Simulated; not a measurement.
CH6Si2, SMILES `C[Si][SiH3]` (lower singlet) (charge 0, multiplicity 1). This singlet lies 0.63 eV below the relaxed triplet at the level frozen-core CCSD(T)/cc-pVTZ // B3LYP-D3(BJ)/def2-TZVP.

Method: frozen-core CCSD(T)/6-31g // B3LYP-D3(BJ)/def2-TZVP run with an electronic-structure code.

Input for the program:
```yaml
crystal:
  periodic: [false, false, false]
  atoms:
    - { symbol: C, position_ang: [1.652015, 0.074825, 0.249635] }
    - { symbol: Si, position_ang: [0.42305, -1.363531, 0.491794] }
    - { symbol: Si, position_ang: [-1.572651, -0.143956, -0.093512] }
    - { symbol: H, position_ang: [2.684486, -0.206914, 0.457114] }
    - { symbol: H, position_ang: [1.589561, 0.458242, -0.775789] }
    - { symbol: H, position_ang: [1.379832, 0.919621, 0.893474] }
    - { symbol: H, position_ang: [-1.391334, 1.287462, -0.463763] }
    - { symbol: H, position_ang: [-2.526178, -0.19881, 1.049901] }
    - { symbol: H, position_ang: [-2.238781, -0.826939, -1.237823] }
basis:
  gaussian: { orbitals: "6-31g" }
correlation:
  method: ccsd_t
```

Output:

```
Functional definition: HF
599 factors; integrals over basis functions are off by at most 2.1e-4 eV
mean field evaluation 1: about -16843.7898 eV, gradient 1.9e1 eV
mean field evaluation 2: about -16843.7921 eV, gradient 1.9e1 eV
mean field evaluation 4: about -16845.0220 eV, gradient 1.9e0 eV
mean field evaluation 8: about -16845.0435 eV, gradient 1.0e-2 eV
mean field evaluation 16: about -16845.0399 eV, gradient 2.8e-1 eV
mean field -16845.04351475 eV, -619.0439311863 hartree, gradient 9.8e-7 eV, S^2 0.000000; 0 other end points of the search recorded, 0 dependent functions left out; unrestricted orbitals would lower it
11 core orbitals not correlated
reference -16845.04351475 eV, -619.0439311863 hartree; 9, 9 occupied and 27, 27 virtual orbitals, 599 factors
second order -5.12836064 eV of doubles, -0.00000000 eV of singles
cycle   1  -5.94437792 eV  change   -8.2e-1 eV  update   8.2e-2
cycle   2  -6.34640951 eV  change   -4.0e-1 eV  update   3.4e-2
cycle   3  -6.37948655 eV  change   -3.3e-2 eV  update   9.6e-3
cycle   4  -6.37809959 eV  change    1.4e-3 eV  update   3.9e-3
cycle   5  -6.37786405 eV  change    2.4e-4 eV  update   1.5e-3
cycle   6  -6.37761520 eV  change    2.5e-4 eV  update   5.5e-4
cycle   7  -6.37757366 eV  change    4.2e-5 eV  update   2.0e-4
cycle   8  -6.37762002 eV  change   -4.6e-5 eV  update   6.8e-5
cycle   9  -6.37761581 eV  change    4.2e-6 eV  update   2.5e-5
cycle  10  -6.37761296 eV  change    2.8e-6 eV  update   7.2e-6
perturbative correction -0.12889469 eV, -0.0047367926 hartree
Total energy: -16851.55002240 eV, -619.2830409322 hartree
```
